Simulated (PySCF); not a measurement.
Gas-phase reaction: 3 AlH3.NH3 + 2 C3H3 (propargyl) → 3 Al(CH3)2NH2

Computed with PySCF and rigid-rotor harmonic-oscillator thermochemistry at 1 bar. † marks an energy on the PBE0/def2-TZVP geometry and frequencies; other levels use their own. CCSD(T) freezes the core. 6-31G* has spherical d functions here. Open shells (unrestricted): C3H3 (propargyl) (multiplicity 2); the rest are closed-shell singlets. B3LYP is the form with VWN-RPA correlation. Adducts (AlH3.NH3) have no counterpoise correction, and HF, PBE, BLYP, B3LYP and PBE0 lack dispersion. Methyl groups turn as free rotors in Al(CH3)2NH2. AlH3.NH3, Al(CH3)2NH2: computed as isolated molecules; such fragments, hydroxides, amides, oligomers or adducts are transient or little studied in the gas. CCSD(T) isn't extrapolated to the basis-set limit. The harmonic model lacks anharmonicity and excited electronic states, which grow with temperature; levels with a mode under 35 cm⁻¹ are left out. Warning, large T1 diagnostic: C3H3 (propargyl) (CCSD(T)/def2-SVP†). Warning, spin contamination: C3H3 (propargyl) (CCSD(T)/def2-SVP†, HF/def2-TZVP†).

ΔH° and ΔS° at 298 K: B3LYP/6-31G* -917 kJ, -288 J/K; BLYP/def2-TZVP† -908 kJ, -284 J/K; CCSD(T)/def2-SVP† -898 kJ, -284 J/K; HF/def2-TZVP† -785 kJ, -284 J/K.

With the heat capacities included, give log10 K (1 bar) at 500, 800, 1400, 2000, 2500 K from B3LYP/6-31G*, BLYP/def2-TZVP†, CCSD(T)/def2-SVP†, HF/def2-TZVP†.


```tsv
T (K)	B3LYP/6-31G*	BLYP/def2-TZVP†	CCSD(T)/def2-SVP†	HF/def2-TZVP†
500	80.6	79.9	78.9	67.0
800	44.3	44.0	43.4	36.0
1400	18.1	18.2	17.8	13.6
2000	7.6	7.8	7.5	4.5
2500	2.6	2.9	2.7	0.3
```
